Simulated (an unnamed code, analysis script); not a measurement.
# Calculated records

Some values are withheld and marked by numbers in brackets.

Fixed-spin-moment curve of AlFe. The structure is cubic, space group Pm-3m (No. 221). The conventional cell has a = 2.910 Å, b = 2.910 Å, c = 2.910 Å, α = 90.00°, β = 90.00°, γ = 90.00°. Al has 8 Fe at 2.52 Å nearest. Fe has 8 Al at 2.52 Å nearest. Farther neighbours are not listed. The calculation used PBE, PAW set soft_1; collinear runs at fixed total moment and in a field on the spins (and 4 further levels or steps) in the unnamed code and analysis script 1, with cutoff 420 eV, 13×13×13 k-mesh, Fermi-Dirac occupations, smearing width 0.1 eV in one of its runs. The state of the free run is ferromagnetic. The net moment of the free run is 0.726 μB. The energy of the free run from the state without spin is -31.6 meV a cell, the lowest of the fixed moments tried is [1] and the dM/dB between 0 and 500 T is 0.0782 μB a cell per 1000 T. In doubt: the program's search for lower states was switched off, so a lower magnetic state than those reached may exist.

```
Al Fe
1.0
     2.91000    0.00000    0.00000
     0.00000    2.91000    0.00000
     0.00000    0.00000    2.91000
Al Fe
1 1
Direct
  0.00000 0.00000 0.00000
  0.50000 0.50000 0.50000
```

**Question.** What are the withheld values?

[1] lowest of the fixed moments tried (AlFe): M = 0.682 μB, -30.9 meV. Among the fixed moments, E(M) falls 30.9 meV below the state without spin and is lowest near 0.682 μB on this grid.

Measured cost of this study's runs, whether or not they are used above (unnamed code, AlFe, 2 atoms, cutoff 420 eV), on shared hosts:

| run | level | k-mesh | hardware | runs | wall time |
| --- | --- | --- | --- | --- | --- |
| SCF | PBE, spin-polarised | 8×8×8 | 2 threads of Arm Neoverse V1 | 1 | 2 s |
| SCF, from a saved state | PBE, spin-polarised | 13×13×13 | 2 threads of Arm Neoverse V1 | 1 | 1.8 s |
| SCF | PBE | 13×13×13 | 1 thread of Arm Neoverse V1 | 2 | 1.4 to 1.7 s each |
| SCF | PBE, spin-polarised | 13×13×13 | 1 thread of Arm Neoverse V1 | 15 | 2.9 to 4.7 s each |

Each time is that of one step. Some steps read the files of earlier runs, which need not all be listed here.

[Logs and program files are shortened in this print: banners, set-up blocks, solver, clock and traceback lines can be left out without a mark of their own.]

[Logs are printed without paths, hosts, clocks, repeated set-up lines and the standing remarks that a program may print on its own settings, such as how far it seeks lower states.]

[Hosts, paths, dates, database ids (printed as entryN), source tags and the programs' standing remarks are cut or masked in the printed files.]
